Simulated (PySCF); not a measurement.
Gas-phase reaction: 2 AlCl3 + 3 F2 → 2 AlF3 + 6 Cl

Energies from PySCF (xtb for GFN2), thermal terms from the rigid-rotor harmonic-oscillator model, ideal gas at 1 bar. Table values come from the NASA 1993 polynomials. † marks an energy on the PBE0/def2-TZVP geometry and frequencies; other levels use their own. MP2 and CCSD(T) freeze the core. Open shells (unrestricted): Cl (multiplicity 2, electronic degeneracy 6); the rest are closed-shell singlets. GFN2 has no spin-polarisation term. Spin-orbit splitting is ignored; it lowers the true energy and changes the entropy of Cl. B3LYP is the form with VWN-RPA correlation. MP2 isn't extrapolated to the basis-set limit; its ΔH°(298 K) is -593.8 kJ in def2-SVP and -544.0 kJ in def2-TZVPP. CCSD(T) isn't extrapolated to the basis-set limit; its ΔH°(298 K) is -557.9 kJ in def2-SVP and -538.1 kJ in def2-TZVPP. The harmonic model lacks anharmonicity and excited electronic states, which grow with temperature; levels with a mode under 35 cm⁻¹ are left out. The table's entry may be an old estimate for AlCl3, AlF3 (not checked at source).

```json
[
 {"level": "table", "ΔH°(298 K), kJ": "-521.6", "minus table": "-", "ΔG°(2000 K), kJ": "-1177.2"},
 {"level": "B3LYP/def2-TZVP†", "ΔH°(298 K), kJ": "-534.3", "minus table": "-12.7", "ΔG°(2000 K), kJ": "-1226.8"},
 {"level": "BLYP/def2-TZVP†", "ΔH°(298 K), kJ": "-470.7", "minus table": "50.9", "ΔG°(2000 K), kJ": "-1163.2"},
 {"level": "CCSD(T)/def2-TZVPP†", "ΔH°(298 K), kJ": "-538.1", "minus table": "-16.5", "ΔG°(2000 K), kJ": "-1230.5"},
 {"level": "GFN2-xTB", "ΔH°(298 K), kJ": "-228.1", "minus table": "293.5", "ΔG°(2000 K), kJ": "-910.8"},
 {"level": "MP2/def2-SVP†", "ΔH°(298 K), kJ": "-593.8", "minus table": "-72.2", "ΔG°(2000 K), kJ": "-1286.3"},
 {"level": "MP2/def2-TZVPP†", "ΔH°(298 K), kJ": "-544.0", "minus table": "-22.4", "ΔG°(2000 K), kJ": "-1236.5"},
 {"level": "PBE/def2-SVP", "ΔH°(298 K), kJ": "-256.4", "minus table": "265.2", "ΔG°(2000 K), kJ": "-944.4"},
 {"level": "PBE0/def2-SVP†", "ΔH°(298 K), kJ": "-383.7", "minus table": "137.9", "ΔG°(2000 K), kJ": "-1076.1"},
 {"level": "LDA/def2-TZVP†", "ΔH°(298 K), kJ": "-156.4", "minus table": "365.2", "ΔG°(2000 K), kJ": "-848.9"}
]
```
